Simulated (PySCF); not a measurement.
PySCF job for C4H8Si, SMILES C=C[SiH2]C=C, TDA-M06-2X/def2-SVPD. Geometry: B3LYP-D3(BJ)/def2-SVP. Other conformers were not sampled.

```python
import numpy as np
from pyscf import gto, scf, dft, tdscf

mol = gto.M(
    atom='''
    Si   -0.00000000    0.00000000   -0.67462412
    C    -1.47466920    0.46723726    0.38540991
    C    -2.64648553   -0.18281270    0.36209045
    C     1.47466920   -0.46723726    0.38540991
    C     2.64648553    0.18281269    0.36209046
    H    -0.41620447   -1.14706260   -1.53771439
    H     0.41620447    1.14706260   -1.53771439
    H    -1.36878113    1.31567094    1.07581022
    H    -3.48940222    0.10677173    1.00036444
    H    -2.81826923   -1.03867932   -0.30109362
    H     1.36878112   -1.31567092    1.07581022
    H     3.48940222   -0.10677173    1.00036444
    H     2.81826923    1.03867933   -0.30109362
    ''',
    basis='def2-SVPD',
    charge=0,
    spin=0,
    symmetry=True,
    max_memory=1600,
    verbose=4,
)
mf = dft.RKS(mol, xc='m06-2x').density_fit(auxbasis='def2-universal-jkfit')
mf.grids.level = 4
mf.conv_tol = 1e-9
mf.max_cycle = 100
mf.kernel()
mf.grids = dft.Grids(mol).set(level=2).build(with_non0tab=True)  # coarser grid for the response kernel
td = tdscf.TDA(mf)
td.singlet = True
td.nstates = 10
td.conv_tol = 1e-4
td.positive_eig_threshold = 1e-6
td.kernel(x0=td.get_init_guess(mf, 15))
td.analyze()
tt = tdscf.TDA(mf)
tt.singlet = False
tt.nstates = 4
tt.conv_tol = 1e-4
tt.positive_eig_threshold = 1e-6
tt.kernel(x0=tt.get_init_guess(mf, 9))
tt.analyze(verbose=3)
```

Log of the run:

```
PySCF version 2.14.0

[INPUT] verbose = 4
[INPUT] num. atoms = 13
[INPUT] num. electrons = 46
[INPUT] charge = 0
[INPUT] spin (= nelec alpha-beta = 2S) = 0
[INPUT] symmetry True subgroup None
[INPUT] Mole.unit = angstrom
[INPUT] Symbol           X                Y                Z      unit          X                Y                Z       unit  Magmom
[INPUT]  1 Si     0.000000000000   0.000000000000  -0.674624120000 AA    0.000000000000   0.000000000000  -1.274854823826 Bohr   0.0
[INPUT]  2 C     -1.474669200000   0.467237260000   0.385409910000 AA   -2.786720912331   0.882950456592   0.728319175593 Bohr   0.0
[INPUT]  3 C     -2.646485530000  -0.182812700000   0.362090450000 AA   -5.001132844324  -0.345465935092   0.684251782821 Bohr   0.0
[INPUT]  4 C      1.474669200000  -0.467237260000   0.385409910000 AA    2.786720912331  -0.882950456592   0.728319175593 Bohr   0.0
[INPUT]  5 C      2.646485530000   0.182812690000   0.362090460000 AA    5.001132844324   0.345465916195   0.684251801718 Bohr   0.0
[INPUT]  6 H     -0.416204470000  -1.147062600000  -1.537714390000 AA   -0.786512460120  -2.167634161732  -2.905859054903 Bohr   0.0
[INPUT]  7 H      0.416204470000   1.147062600000  -1.537714390000 AA    0.786512460120   2.167634161732  -2.905859054903 Bohr   0.0
[INPUT]  8 H     -1.368781130000   1.315670940000   1.075810220000 AA   -2.586621460173   2.486257746649   2.032986677808 Bohr   0.0
[INPUT]  9 H     -3.489402220000   0.106771730000   1.000364440000 AA   -6.594014534249   0.201769327546   1.890414816354 Bohr   0.0
[INPUT] 10 H     -2.818269230000  -1.038679320000  -0.301093620000 AA   -5.325756989989  -1.962819446049  -0.568984479654 Bohr   0.0
[INPUT] 11 H      1.368781120000  -1.315670920000   1.075810220000 AA    2.586621441275  -2.486257708855   2.032986677808 Bohr   0.0
[INPUT] 12 H      3.489402220000  -0.106771730000   1.000364440000 AA    6.594014534249  -0.201769327546   1.890414816354 Bohr   0.0
[INPUT] 13 H      2.818269230000   1.038679330000  -0.301093620000 AA    5.325756989989   1.962819464947  -0.568984479654 Bohr   0.0

nuclear repulsion = 197.503214184305
point group symmetry = C2
symmetry origin: [-4.10810014e-10 -1.23243007e-09 -9.17140759e-17]
symmetry axis x: [1.00000000e+00 6.87317856e-10 1.09232642e-09]
symmetry axis y: [ 6.87317855e-10 -1.00000000e+00  1.01165680e-09]
symmetry axis z: [ 1.09232642e-09 -1.01165673e-09 -1.00000000e+00]
num. orbitals of irrep A = 86
num. orbitals of irrep B = 82
number of shells = 74
number of NR pGTOs = 242
number of NR cGTOs = 168
basis = def2-SVPD
ecp = {}


[settings echo left out]
init E= -446.682397358388
HOMO (B) = -0.309667530754635  LUMO (A) = -0.0749587460782268  gap/eV = 6.38675
cycle= 1 E= -446.356883377124  delta_E= 0.326  |g|= 0.266  |ddm|= 4.56
HOMO (B) = -0.304497667411613  LUMO (A) = 0.0211148085606805  gap/eV = 8.86037
cycle= 2 E= -446.369841010899  delta_E= -0.013  |g|= 0.183  |ddm|= 0.786
HOMO (B) = -0.334850641399325  LUMO (A) = 0.000805448266461894  gap/eV = 9.13367
cycle= 3 E= -446.378543058725  delta_E= -0.0087  |g|= 0.0512  |ddm|= 0.297
HOMO (B) = -0.330738840916381  LUMO (A) = 0.00485026546554579  gap/eV = 9.13184
cycle= 4 E= -446.37908837209  delta_E= -0.000545  |g|= 0.0274  |ddm|= 0.0957
HOMO (B) = -0.329517820837323  LUMO (A) = 0.00601866058796086  gap/eV = 9.13041
cycle= 5 E= -446.379289295435  delta_E= -0.000201  |g|= 0.00216  |ddm|= 0.0416
HOMO (B) = -0.329809851938406  LUMO (A) = 0.00575232180695018  gap/eV = 9.13111
cycle= 6 E= -446.379290989675  delta_E= -1.69e-06  |g|= 0.000485  |ddm|= 0.00655
HOMO (B) = -0.329747784527463  LUMO (A) = 0.00582786691731529  gap/eV = 9.13148
cycle= 7 E= -446.379291089493  delta_E= -9.98e-08  |g|= 0.000116  |ddm|= 0.00167
HOMO (B) = -0.329755108257219  LUMO (A) = 0.00582430709959869  gap/eV = 9.13158
cycle= 8 E= -446.37929109499  delta_E= -5.5e-09  |g|= 2.22e-05  |ddm|= 0.00041
HOMO (B) = -0.329755409792862  LUMO (A) = 0.00582407805395802  gap/eV = 9.13158
cycle= 9 E= -446.37929109522  delta_E= -2.31e-10  |g|= 3.3e-06  |ddm|= 8.16e-05
HOMO (B) = -0.329755869195572  LUMO (A) = 0.00582371202049181  gap/eV = 9.13159
Extra cycle  E= -446.379291095226  delta_E= -6.03e-12  |g|= 1.41e-06  |ddm|= 1.71e-05
converged SCF energy = -446.379291095226
tot grids = 99736
Overwritten attributes  positive_eig_threshold  of <class 'pyscf.tdscf.rks.TDA'>


******** <class 'pyscf.tdscf.rks.TDA'> for <class 'pyscf.df.df_jk.DFSymAdaptedRKS'> ********
nstates = 10 singlet
deg_eia_thresh = 1.000e-03
wfnsym = None
conv_tol = 0.0001
eigh lindep = 1e-12
eigh level_shift = 0
eigh max_cycle = 100


Excitation energies (eV)
[6.28953183 6.54208898 7.34740939 7.52069577 7.54901905 7.64735085
 7.7760391  7.81304088 8.06683557 8.13618309]

** Singlet excitation energies and oscillator strengths **
Excited State   1:    B      6.28953 eV    197.13 nm  f=0.0420
      20 -> 25        0.22715
      21 -> 24       -0.45759
      22 -> 25       -0.24218
      23 -> 24        0.40027
Excited State   2:    A      6.54209 eV    189.52 nm  f=0.0030
      20 -> 24        0.35512
      21 -> 25       -0.34625
      22 -> 24       -0.41586
      23 -> 25        0.22432
Excited State   3:    B      7.34741 eV    168.75 nm  f=0.5736
      20 -> 25        0.14870
      21 -> 24       -0.36875
      23 -> 24       -0.54158
      23 -> 26       -0.12027
Excited State   4:    A      7.52070 eV    164.86 nm  f=0.0279
      20 -> 24       -0.24284
      21 -> 25        0.25535
      22 -> 24       -0.27600
      22 -> 26       -0.23585
      23 -> 25        0.35981
      23 -> 27        0.27759
Excited State   5:    B      7.54902 eV    164.24 nm  f=0.3422
      22 -> 25       -0.45447
      22 -> 27       -0.24265
      22 -> 30       -0.10051
      23 -> 24       -0.13922
      23 -> 26        0.39620
      23 -> 28        0.10641
Excited State   6:    A      7.64735 eV    162.13 nm  f=0.0259
      19 -> 25        0.10194
      21 -> 25       -0.23362
      22 -> 24        0.45278
      23 -> 25        0.39704
      23 -> 27        0.12632
Excited State   7:    B      7.77604 eV    159.44 nm  f=0.2676
      19 -> 24        0.17627
      21 -> 24        0.26093
      22 -> 25       -0.40583
      22 -> 27        0.20302
      23 -> 26       -0.39591
Excited State   8:    A      7.81304 eV    158.69 nm  f=0.0012
      20 -> 24       -0.18906
      22 -> 26        0.37800
      23 -> 25        0.32130
      23 -> 27       -0.38022
      23 -> 33        0.11277
Excited State   9:    B      8.06684 eV    153.70 nm  f=0.0096
      17 -> 24       -0.22074
      18 -> 25        0.13703
      19 -> 24        0.54031
      20 -> 25        0.19959
      22 -> 25        0.14058
      23 -> 26        0.19347
Excited State  10:    A      8.13618 eV    152.39 nm  f=0.0167
      16 -> 24        0.12483
      17 -> 25       -0.14318
      18 -> 24        0.10646
      19 -> 25        0.25579
      20 -> 24        0.38853
      21 -> 25        0.42157
      22 -> 28       -0.10470

** Transition electric dipole moments (AU) **
state          X           Y           Z        Dip. S.      Osc.
  1        -0.5217     -0.0190     -0.0000      0.2725      0.0420
  2         0.0000      0.0000     -0.1365      0.0186      0.0030
  3         1.7489      0.3578     -0.0000      3.1867      0.5736
  4        -0.0000     -0.0000      0.3888      0.1512      0.0279
  5         1.2352      0.5698      0.0000      1.8505      0.3422
  6        -0.0000     -0.0000      0.3720      0.1384      0.0259
  7         1.1841     -0.0498     -0.0000      1.4047      0.2676
  8         0.0000     -0.0000     -0.0786      0.0062      0.0012
  9        -0.2070     -0.0741     -0.0000      0.0483      0.0096
 10        -0.0000     -0.0000      0.2891      0.0836      0.0167

** Transition velocity dipole moments (imaginary part, AU) **
state          X           Y           Z        Dip. S.      Osc.
  1        -0.0605     -0.0196      0.0000      0.0040      0.0117
  2        -0.0000      0.0000      0.0166      0.0003      0.0008
  3         0.2751     -0.0363     -0.0000      0.0770      0.1901
  4         0.0000     -0.0000      0.0953      0.0091      0.0219
  5         0.1884      0.0754      0.0000      0.0412      0.0989
  6         0.0000     -0.0000      0.1015      0.0103      0.0245
  7         0.2369     -0.0595     -0.0000      0.0597      0.1392
  8        -0.0000     -0.0000     -0.0398      0.0016      0.0037
  9        -0.0475     -0.0062     -0.0000      0.0023      0.0052
 10        -0.0000     -0.0000      0.0589      0.0035      0.0077

** Transition magnetic dipole moments (imaginary part, AU) **
state          X           Y           Z
  1        -0.9363     -0.6760      0.0000
  2        -0.0000      0.0000     -0.1733
  3        -0.4427     -0.6516     -0.0000
  4        -0.0000     -0.0000     -0.7779
  5         0.7931      0.9525     -0.0000
  6        -0.0000      0.0000     -0.6944
  7         0.0268     -0.3413     -0.0000
  8         0.0000      0.0000      0.2617
  9        -0.7609     -0.0439      0.0000
 10        -0.0000     -0.0000     -0.2155


******** <class 'pyscf.tdscf.rks.TDA'> for <class 'pyscf.df.df_jk.DFSymAdaptedRKS'> ********
nstates = 4 triplet
deg_eia_thresh = 1.000e-03
wfnsym = None
conv_tol = 0.0001
eigh lindep = 1e-12
eigh level_shift = 0
eigh max_cycle = 100


Excitation energies (eV)
[4.53290969 4.56957736 5.96358095 6.10865359]

** Triplet excitation energies and oscillator strengths **
Excited State   1:    B      4.53291 eV    273.52 nm  f=0.0000
Excited State   2:    A      4.56958 eV    271.33 nm  f=0.0000
Excited State   3:    B      5.96358 eV    207.90 nm  f=0.0000
Excited State   4:    A      6.10865 eV    202.96 nm  f=0.0000
```

The run converged.
